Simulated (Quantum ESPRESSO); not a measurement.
Quantum ESPRESSO 7.5, DFT, PBE, plane waves, PseudoDojo 0.5 standard norm-conserving PBE (local tails restored to the Coulomb form): fcc Al, atoms displaced (Al16), 16 atoms. Basis and mesh were picked for this test and aren't claimed converged.

- cell = 4.05, 4.05, 16.20 Å; 90, 90, 90°
- distance to the nearest atom = 2.55 to 2.78 Å
- task = scf
- k mesh = 4×4×1
- ecutwfc = 40 Ry
- ecutrho = 160 Ry
- occupations = smearing
- smearing = mv
- degauss = 0.02 Ry
- conv_thr = 1.6e-08 Ry
- tprnfor = true
- tstress = false
- k-point pools (-nk) = 4
- diagonalization = david (default)
- k-points computed = 10
- bands = 29
- electrons = 48
- G-vectors of the density = 61415
- FFT grid = 32×32×125

One run each.

All on 8 ranks. Base settings, kept where nothing else is said: mixing_mode = plain (default), mixing_beta = 0.7 (default), mixing_ndim = 8 (default). The settings tried:
- mixing_mode = TF, mixing_beta = 0.1
- mixing_mode = local-TF
- mixing_mode = local-TF, mixing_beta = 0.4
- mixing_mode = TF
- mixing_mode = TF, mixing_beta = 0.4
- mixing_mode = TF, mixing_beta = 0.2
- mixing_mode = local-TF, mixing_beta = 0.2
- mixing_beta = 1
- the base settings
- mixing_mode = TF, mixing_beta = 1
- mixing_beta = 0.2
- mixing_ndim = 4
- mixing_beta = 0.1
- mixing_ndim = 2
- mixing_ndim = 16
- mixing_mode = local-TF, mixing_beta = 0.1
- mixing_beta = 0.4

Which settings need the fewest SCF iterations, which the most, and do any fail to converge?

Fewest SCF iterations: mixing_mode = TF, mixing_beta = 1 (11). Most among those that reach the base run's result: mixing_ndim = 4 (31); mixing_mode = local-TF, mixing_beta = 0.4 (29); mixing_mode = local-TF, mixing_beta = 0.2 (29); mixing_mode = local-TF, mixing_beta = 0.1 (28); mixing_mode = TF, mixing_beta = 0.4 (28). No convergence: mixing_ndim = 2 (not converged after the 100 iterations allowed).

```tsv
setting	SCF iterations	end
mixing_mode = TF, mixing_beta = 1	11	converged
mixing_beta = 0.4	15	converged
mixing_ndim = 16	16	converged
the base settings	17	converged
mixing_beta = 0.2	19	converged
mixing_beta = 1	19	converged
mixing_beta = 0.1	20	converged
mixing_mode = TF, mixing_beta = 0.2	24	converged
mixing_mode = local-TF	24	converged
mixing_mode = TF	25	converged
mixing_mode = TF, mixing_beta = 0.1	26	converged
mixing_mode = TF, mixing_beta = 0.4	28	converged
mixing_mode = local-TF, mixing_beta = 0.1	28	converged
mixing_mode = local-TF, mixing_beta = 0.2	29	converged
mixing_mode = local-TF, mixing_beta = 0.4	29	converged
mixing_ndim = 4	31	converged
mixing_ndim = 2	100	not converged
```
